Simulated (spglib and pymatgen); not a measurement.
Space group Pmmn, origin choice 1 (No. 59); a = 7.0507 Å, b = 12.5522 Å, c = 6.5851 Å, α = β = γ = 90.00°

```tsv
atom	site	symmetry	x	y	z
K	2a	mm2	0.0000	0.0000	0.5592
K	4e	m..	0.0000	0.2444	0.1694
Sn	4e	m..	0.5000	0.1242	0.3313
Sn	4f	.m.	0.2779	0.0000	0.0372
Au	2b	mm2	0.0000	0.5000	0.3164
```

All Sn atoms are moved by 0.15 Å along [110], the rest is kept.

What space group results, and how do the sites split?

Monoclinic, point group m (order 2, from 8), Pearson symbol mP16. (No energy is implied.) Sites in one of the equivalent settings:

Space group Pc (No. 7); a = 7.051 Å, b = 6.585 Å, c = 14.397 Å, α = γ = 90.00°, β = 119.32°

```json
[
 {"atom": "K", "site": "2a", "symmetry": "1", "x": "0.0000", "y": "0.5592", "z": "0.0000"},
 {"atom": "K", "site": "2a", "symmetry": "1", "x": "0.7556", "y": "0.1694", "z": "0.7556"},
 {"atom": "K", "site": "2a", "symmetry": "1", "x": "0.2444", "y": "0.1694", "z": "0.2444"},
 {"atom": "Sn", "site": "2a", "symmetry": "1", "x": "0.6242", "y": "0.3313", "z": "0.1138"},
 {"atom": "Sn", "site": "2a", "symmetry": "1", "x": "0.3758", "y": "0.6687", "z": "0.3654"},
 {"atom": "Sn", "site": "2a", "symmetry": "1", "x": "0.2779", "y": "0.0372", "z": "0.9896"},
 {"atom": "Sn", "site": "2a", "symmetry": "1", "x": "0.7221", "y": "0.0372", "z": "0.9896"},
 {"atom": "Au", "site": "2a", "symmetry": "1", "x": "0.5000", "y": "0.3164", "z": "0.5000"}
]
```

The structure is the DFT-relaxed one (GGA, GGA+U or r2SCAN) of Materials Project entry mp-18500. By spglib and pymatgen, symprec 0.01 Å.
